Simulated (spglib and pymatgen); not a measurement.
Simulated powder pattern, Cu Kα1, λ = 1.54056 Å (kinematic, ideal powder, no thermal factors, no anomalous dispersion; the 14 strongest lines at most, above 1 %, up to 2θ = 90°):

| 2θ (°) | I/Imax (%) |
|---|---|
| 33.15 | 11 |
| 34.61 | 29 |
| 37.77 | 40 |
| 38.29 | 62 |
| 39.59 | 100 |
| 52.16 | 17 |
| 60.16 | 19 |
| 62.94 | 8.4 |
| 68.54 | 10 |
| 69.42 | 18 |
| 72.75 | 6.5 |
| 73.26 | 21 |
| 75.80 | 9.6 |
| 76.13 | 15 |

Q: To which candidate does the pattern belong?
(A) CdP2, P4₁2₁2 (No. 92), a = b = 5.2918 Å, c = 19.7961 Å, α = β = γ = 90.00°
(B) CdAg, Amm2 (No. 38), a = 4.7595 Å, b = 2.9508 Å, c = 5.4004 Å, α = β = γ = 90.00°
(C) Cd8Ag5, I-43m (No. 217), a = b = c = 10.0323 Å, α = β = γ = 90.00°
(D) CdI2, P-3m1 (No. 164), a = b = 4.2823 Å, c = 42.9438 Å, α = β = 90.00°, γ = 120.00°

A: B, CdAg, Amm2 (No. 38), a = 4.7595 Å, b = 2.9508 Å, c = 5.4004 Å, α = β = γ = 90.00°

Other candidates: Cd8Ag5, DFT-relaxed, Materials Project mp-567857; CdI2, DFT-relaxed, Materials Project mp-567483; CdP2, DFT-relaxed, Materials Project mp-12112.

Coordinates from mp-1226728 of the Materials Project (computed, not measured). Worked out with spglib and pymatgen to 0.01 Å.
